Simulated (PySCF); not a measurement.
Gas-phase reaction: Sb + 3 H = SbH3

Method: PySCF energies plus ideal-gas RRHO corrections (1 bar). † marks an energy on the PBE0/def2-TZVP geometry and frequencies; other levels use their own. MP2 freezes the core. Open shells (unrestricted): Sb (multiplicity 4), H (multiplicity 2); the rest are closed-shell singlets. B3LYP is the form with VWN-RPA correlation. Sb: scalar-relativistic def2 core potential, no spin-orbit coupling. MP2 isn't extrapolated to the basis-set limit.

PBE0/def2-TZVP gives ΔH°(298 K) = -762 kJ.

What do B3LYP/def2-TZVP†, MP2/def2-SVP†, MP2/def2-TZVPP† give?

B3LYP/def2-TZVP†: -799 kJ; MP2/def2-SVP†: -662 kJ; MP2/def2-TZVPP†: -717 kJ. For scale, ΔH°(298 K) is -762 kJ at this level, -785 kJ at ωB97M-V/def2-TZVP†, and runs from -927 to -497 kJ over the 18 levels computed († marks an energy on the PBE0/def2-TZVP geometry).
